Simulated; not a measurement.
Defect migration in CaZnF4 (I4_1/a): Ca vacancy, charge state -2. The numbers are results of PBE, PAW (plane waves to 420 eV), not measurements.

Settings: 96 host sites, the relaxed PBE lattice, the Γ point alone, smearing 0.01 eV, spin-restricted, no image-charge correction. Static, classical nuclei. The charge state is imposed; whether it is stable for some Fermi level was not computed. Forms of the defect that were not tried may lie lower.

Image 2 of the converged band (one Ca atom jumps into the vacancy from a nearby Ca site), 0.70 eV above the start, with the true forces in eV/Å:

```xyz
95
Lattice="10.689 0.000 0.000 0.000 10.689 0.000 0.000 0.000 11.228" Properties=species:S:1:pos:R:3:forces:R:3 pbc="T T T"
Ca    -0.025     8.043     2.799    0.0121    0.0003    0.0081
Ca     5.367     2.677     2.785    0.0145    0.0114    0.0092
Ca     5.290     7.993     2.787    0.0082    0.0148   -0.0065
Ca    -0.091     0.498     0.493    0.0249   -0.3620   -0.3056
Ca     0.004     5.266     0.021   -0.0089   -0.0038    0.0049
Ca     5.300     0.005     0.037   -0.0092    0.0066   -0.0097
Ca     5.375     5.411     0.030    0.0022    0.0011    0.0215
Zn     2.634     0.120     2.821   -0.0418    0.0258   -0.0097
Zn     2.559     5.248     2.883    0.0312    0.0312   -0.0117
Zn     7.882    -0.051     3.060    0.0884    0.0699   -0.0765
Zn     8.106     5.325     2.945   -0.0088    0.0035   -0.0155
Zn     2.779     2.844    -0.111   -0.0609   -0.0277    0.1359
Zn     2.566     8.022    -0.102   -0.0042    0.0267    0.0338
Zn     7.991     2.659     0.084    0.0175    0.0245    0.0578
Zn     8.110     8.105    -0.048   -0.0317   -0.0349    0.0244
F      4.180     0.870     1.903   -0.0130    0.0149   -0.0080
F      4.119     6.204     1.904   -0.0175   -0.0150    0.0211
F      8.992     1.010     1.917    0.1397   -0.0441   -0.0984
F      9.514     6.192     1.914   -0.0229    0.0126    0.0031
F      4.290     1.398     4.618    0.0769   -0.0043    0.0346
F      4.433     6.795     4.691   -0.0124    0.0198   -0.0095
F      9.452     1.219     4.803   -0.0225   -0.0150   -0.0087
F      9.781     6.826     4.693   -0.0173    0.0073    0.0018
F      1.626     4.477     1.405    0.0554    0.0003   -0.0122
F      1.159     9.857     1.903    0.0467   -0.0773    0.0134
F      6.740     4.417     1.889    0.0109   -0.0111    0.0066
F      6.482     9.784     1.943    0.0419    0.0162   -0.0039
F      1.237     4.286     4.474    0.0231   -0.0264    0.0077
F      0.908     9.247     4.651   -0.0147   -0.0121    0.0462
F      6.292     3.921     4.664   -0.0048    0.0234    0.0087
F      6.304     9.309     4.697   -0.0420   -0.0086    0.0076
F      1.736     1.625     0.943   -0.1180   -0.0278    0.0589
F      1.109     7.199     0.877    0.0184   -0.0004    0.0012
F      6.496     1.782     0.937   -0.0075   -0.0302    0.0302
F      6.607     7.169     0.925    0.0419    0.0177   -0.0157
F      3.717     3.916     3.735   -0.0183    0.0146   -0.0003
F      3.575     9.294     3.724    0.0161    0.0040    0.0153
F      9.015     4.163     4.168   -0.0007    0.0026   -0.0297
F      8.937     9.244     3.905   -0.0187   -0.0034   -0.0591
F      4.289     3.577     0.873   -0.0050   -0.0132    0.0054
F      4.003     8.906     0.893    0.0200    0.0090    0.0040
F      9.570     3.451     0.791   -0.0008    0.1350    0.0120
F      9.336     9.031     1.135    0.0608    0.0256   -0.0975
F      1.630     1.312     3.923    0.0227   -0.0620    0.1122
F      1.808     6.889     3.637    0.0128   -0.0287   -0.0023
F      6.861     1.362     3.961    0.0446    0.0180   -0.0480
F      7.091     6.795     3.780   -0.0018   -0.0136   -0.0015
Ca     2.625     0.027     8.399   -0.0176    0.0225    0.0457
Ca     2.619     5.352     8.315   -0.0124   -0.0016   -0.0013
Ca     8.045    -0.021     8.501   -0.0081    0.0108   -0.0275
Ca     8.006     5.329     8.471    0.0084   -0.0118    0.0013
Ca     2.572     2.678     5.491    0.0131    0.0065    0.0201
Ca     2.641     8.021     5.569   -0.0160    0.0157    0.0060
Ca     8.015     2.677     5.698    0.0111   -0.0096   -0.0220
Ca     8.034     8.009     5.694    0.0163    0.0155   -0.0209
Zn     0.022     2.711     8.434    0.0114    0.0009    0.0008
Zn    -0.002     8.068     8.456   -0.0446   -0.0166   -0.0254
Zn     5.297     2.609     8.474    0.0161   -0.0049   -0.0045
Zn     5.309     8.034     8.430   -0.0135    0.0403   -0.0055
Zn    -0.007     0.000     5.572    0.0081    0.0214   -0.0438
Zn    -0.081     5.245     5.509    0.0193    0.0235   -0.0160
Zn     5.329     0.073     5.592   -0.0252   -0.0005    0.0124
Zn     5.336     5.330     5.601    0.0179   -0.0280    0.0013
F      1.339     3.609     7.292    0.0111   -0.0032    0.0258
F      1.385     8.944     7.409    0.0516    0.0135    0.0341
F      6.702     3.609     7.496   -0.0165   -0.0110    0.0152
F      6.780     8.920     7.510   -0.0236   -0.0037   -0.0014
F      1.692     4.013    10.006   -0.0147   -0.0134   -0.0025
F      1.659     9.379    10.091   -0.0124    0.0795    0.1261
F      7.063     4.087    10.303   -0.0340    0.0128   -0.0246
F      6.974     9.439    10.303    0.0209   -0.0161   -0.0052
F      3.922     1.745     7.378    0.0059    0.0260    0.0459
F      3.896     7.107     7.452    0.0051    0.0015    0.0105
F      9.231     1.760     7.570   -0.0012   -0.0048   -0.0158
F      9.244     7.073     7.528   -0.0387   -0.0085   -0.0092
F      3.734     1.365    10.118   -0.0683    0.0133    0.0571
F      3.560     6.578    10.252    0.0130   -0.0031   -0.0086
F      8.946     1.207    10.330   -0.0609   -0.0031   -0.0789
F      8.878     6.507    10.372    0.0006    0.0397   -0.0097
F      3.878     4.433     6.524    0.0039    0.0008    0.0068
F      3.929     9.756     6.554    0.0059    0.0142   -0.0078
F      9.327     4.394     6.723   -0.0200   -0.0142    0.0125
F      9.350     9.714     6.727   -0.0012   -0.0074   -0.0229
F      0.941     1.310     9.418   -0.0845   -0.0420    0.0653
F      0.900     6.572     9.343    0.0327   -0.0005    0.0195
F      6.356     1.282     9.432   -0.1017   -0.0046   -0.0350
F      6.228     6.589     9.357   -0.0004   -0.0001    0.0137
F      1.369     0.933     6.615   -0.0268    0.0122    0.0700
F      1.366     6.283     6.504    0.0032    0.0038    0.0131
F      6.714     0.918     6.689   -0.0171   -0.0104   -0.0440
F      6.762     6.246     6.578    0.0004    0.0052    0.0008
F      4.361     4.092     9.352    0.0237    0.0441   -0.0011
F      4.374     9.466     9.360    0.0052   -0.0243   -0.0069
F      9.736     4.099     9.384    0.0068    0.0200   -0.0247
F      9.525     9.182     9.538    0.0204    0.0851    0.0058
```
